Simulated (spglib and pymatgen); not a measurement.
NaCu₂H₃(SO₅)₂: monoclinic, a = 8.9453 Å, b = 6.3192 Å, c = 7.6837 Å, α = 90.00°, β = 119.80°, γ = 90.00°.

### Question
Compute d for (121) and (3 -1 3) and their interplanar angle.

### Answer
d(121) = 2.512 Å, d(3 -1 3) = 1.349 Å, angle between normals 65.0°; both lie in the zone [1 0 -1].

### Question
Give the spacings of the planes (1 -1 2) and (-1 2 1) and the angle between them.

### Answer
d(1 -1 2) = 2.425 Å, d(-1 2 1) = 2.886 Å, angle between normals 102.7°; both lie in the zone [-5 -3 1].

### Question
Compute d for (3 -2 0) and (-2 3 3) and their interplanar angle.

### Answer
d(3 -2 0) = 2.002 Å, d(-2 3 3) = 1.624 Å, angle between normals 122.1°; both lie in the zone [-6 -9 5].

Coordinates from mp-1221084 of the Materials Project (computed, not measured). Worked out with spglib and pymatgen to 0.01 Å.
